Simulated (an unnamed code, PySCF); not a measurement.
Process, species as SMILES: CC(C)O [propan-2-ol] → C[C](C)O + H atom (the C-H bond at the site shown breaks; other sites are not compared here)
Structures are relaxed separately at B3LYP-D3(BJ)/def2-TZVP in the unnamed code, one conformer each, not searched for the lowest.

Quantity: bond dissociation energy (enthalpy at 298 K, with B3LYP-D3(BJ) rigid-rotor harmonic-oscillator terms from PySCF), in kcal/mol. Cores are frozen in the correlated levels unless marked. UHF or UKS for open shells. No spin-orbit coupling. No relativistic terms. CBS(X,Y): correlation extrapolated as X^-3; Hartree-Fock from the larger set. [CCSD(T)-MP2]/basis is that difference in the basis named.

Level to compare with: RI-MP2/CBS(cc-pVTZ,cc-pVQZ)+[CCSD(T)-MP2]/cc-pVDZ (unnamed code), 95.5 kcal/mol. It is a level with limits of its own, and the differences hold the functionals' basis error too.

Rank these functionals by how close they come to RI-MP2/CBS(cc-pVTZ,cc-pVQZ)+[CCSD(T)-MP2]/cc-pVDZ, closest first: B3LYP/def2-TZVPD (unnamed code); PBE/def2-TZVPD (unnamed code); M06-2X/def2-TZVPD (PySCF).

M06-2X/def2-TZVPD (hybrid meta-GGA, 92.2 kcal/mol, difference -3.3), B3LYP/def2-TZVPD (global hybrid, 89.3 kcal/mol, difference -6.2), PBE/def2-TZVPD (GGA, 86.5 kcal/mol, difference -9.0)
